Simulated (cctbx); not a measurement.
## Reading a Patterson map

Space group Imm2 (no. 44), a = 5.0150 Å, b = 8.7640 Å, c = 9.0430 Å, α = 90.00°, β = 90.00°, γ = 90.00°, content Bi2 Ga2 Fe8 V2 Al12.

The data are simulated with cctbx, not measured: synchrotron X-rays, λ = 0.6889 Å, to d = 0.75 Å, 70 % of the full sphere, strongest reflection 70000 counts, noise from counting, a 1.5 % proportional error and a noise floor of 8 counts (s.d.); no absorption, some extinction.

Patterson synthesis, origin scaled to 1000:

```text
Patterson group I m m m
      u       v       w   height  length (A)
  0.000   0.000   0.000   1000.0     0.00
  0.000   0.000   0.350    319.8     3.16
  0.250   0.250   0.250    310.3     3.39
  0.000   0.500   0.000    164.1     4.38
  0.000   0.000   0.500    147.1     4.52
  0.000   0.500   0.500    145.3     6.30
  0.000   0.267   0.500    143.2     5.09
  0.000   0.365   0.000    139.6     3.20
  0.000   0.500   0.270    137.5     5.02
  0.248   0.251   0.400     63.2     4.41
  0.238   0.500   0.253     50.2     5.09
  0.248   0.246   0.500     49.7     5.16
  0.242   0.117   0.249     28.2     2.76
  0.000   0.260   0.154     24.1     2.67
```

**Question.** Which atom pairs make the peaks, and where is the heaviest atom?

A peak at u stands for all pairs with xi − xj = u, with weight Σ ZiZj against Σ Z² = 24194 at the origin. Peak heights follow these weights only roughly, since form factors, motion and series ripples differ, all vectors within 0.55 Å of a peak are counted as merged into it though the farther ones add only part of their weight, and F(000) is left out, which lowers the whole map:

| u | v | w | shortest length (Å) | height | 1000 ΣZiZj/ΣZ² | pairs in the cell |
| --- | --- | --- | --- | --- | --- | --- |
| 0.000 | 0.000 | 0.350 | 3.17 | 320 | 429 | 2 × Bi–Ga, 2 × Bi–V, 2 × Ga–V |
| 0.250 | 0.250 | 0.250 | 3.39 | 310 | 357 | 4 × Bi–Fe |
| 0.000 | 0.500 | 0.000 | 4.38 | 164 | 251 | 8 × Fe–Fe, 4 × Al–Al |
| 0.000 | 0.000 | 0.500 | 4.52 | 147 | 251 | 8 × Fe–Fe, 4 × Al–Al |
| 0.000 | 0.500 | 0.500 | 2.51 | 145 | 224 | 8 × Fe–Fe |
| 0.000 | 0.267 | 0.500 | 3.23 | 143 | 178 | 4 × Bi–Al |
| 0.000 | 0.365 | 0.000 | 3.20 | 140 | 178 | 4 × Bi–Al |
| 0.000 | 0.500 | 0.270 | 3.26 | 138 | 178 | 4 × Bi–Al |
| 0.248 | 0.251 | 0.400 | 2.68 | 63 | 116 | 2 × Ga–Fe, 2 × Fe–V |
| 0.238 | 0.500 | 0.253 | 2.59 | 50 | 112 | 8 × Fe–Al |

The table stops at ten peaks or at a height of 45, below which ripples compete. In the model behind the data Bi, the heaviest element, has 1 independent site: (0, 0, 0.9961), up to an allowed shift of origin. No listed peak is a Bi–Bi vector, so the position follows from the cell content and the cross vectors. The whole model:

```
atom  mult.       x       y       z  Ueq (Å²)
 Bi1      2       0       0  0.9961    0.0129
 Ga1      2       0       0  0.3530    0.0337
 Fe1      8  0.7667  0.2465  0.7449    0.0215
  V1      2       0       0  0.6510    0.0163
 Al1      4     1/2  0.8620  0.5030    0.0169
 Al2      4       0  0.2693  0.5004    0.0244
 Al3      2     1/2       0  0.2268    0.0259
 Al4      2     1/2       0  0.7710    0.0208
```

This is a model crystal, built by substitution and not relaxed, with assumed displacement parameters.

Run time: 0.33 s on 1 thread of Intel Xeon Platinum 8259CL at 2.50GHz (Skylake/Cascade Lake), shared host (cctbx, Patterson map, Al6VGaFe4Bi).

[Logs are printed without paths, hosts, clocks, repeated set-up lines and the standing remarks that a program may print on its own settings, such as how far it seeks lower states.]
